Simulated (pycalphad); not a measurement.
## Effect of Zr content in Al-Zr

Computed with pycalphad from the COST 507 light-alloy database (1999), at 1 atm. These are 1990s assessments: newer ones move some temperatures and phases. Amounts are mole fractions of atoms.

```csv
alloy,liquidus (K),first solid,solidus (K),phases at 850 K
Al-0.18Zr (at.%),1109,AL3ZR,934,"FCC_A1 0.99, AL3ZR 0.01"
Al-0.54Zr (at.%),1244,AL3ZR,934,"FCC_A1 0.98, AL3ZR 0.02"
Al-0.72Zr (at.%),?,AL3ZR,934,?
Al-1.44Zr (at.%),1393,AL3ZR,934,"FCC_A1 0.94, AL3ZR 0.06"
```

Task: What belongs in the gaps?

Result: 
- Al-0.72Zr (at.%), liquidus (K): 1285
- Al-0.72Zr (at.%), phases at 850 K: FCC_A1 0.97, AL3ZR 0.03

Database names, with the compositions (at.%) that they take in these runs: AL3ZR: Al 75 Zr 25. FCC_A1 is fcc.
